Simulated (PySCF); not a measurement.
Gas-phase reaction: Br2 + 2 HO2 + 2 HBr = 4 HOBr

Computed with PySCF (xtb for GFN2) and rigid-rotor harmonic-oscillator thermochemistry at 1 bar. 6-31G* has spherical d functions here. Open shells (unrestricted): HO2 (multiplicity 2); the rest are closed-shell singlets. GFN2 has no spin-polarisation term. B3LYP is the form with VWN-RPA correlation. Br: all electrons, no relativistic terms. The harmonic model lacks anharmonicity and excited electronic states, which grow with temperature; levels with a mode under 35 cm⁻¹ are left out.

ΔH° and ΔS° at 298 K: B3LYP/6-31G* -125 kJ, -109 J/K; GFN2-xTB -437 kJ, -110 J/K; HF/6-31G* 10 kJ, -112 J/K.

Problem. With the heat capacities included, give log10 K (1 bar) at 500, 600, 1400, 1800, 2000 K from B3LYP/6-31G*, GFN2-xTB, HF/6-31G*.

Solution. 
| T (K) | B3LYP/6-31G* | GFN2-xTB | HF/6-31G* |
|---|---|---|---|
| 500 | 7.3 | 39.9 | -7.0 |
| 600 | 5.1 | 32.3 | -6.8 |
| 1400 | -1.1 | 10.5 | -6.4 |
| 1800 | -2.2 | 6.9 | -6.3 |
| 2000 | -2.6 | 5.6 | -6.3 |
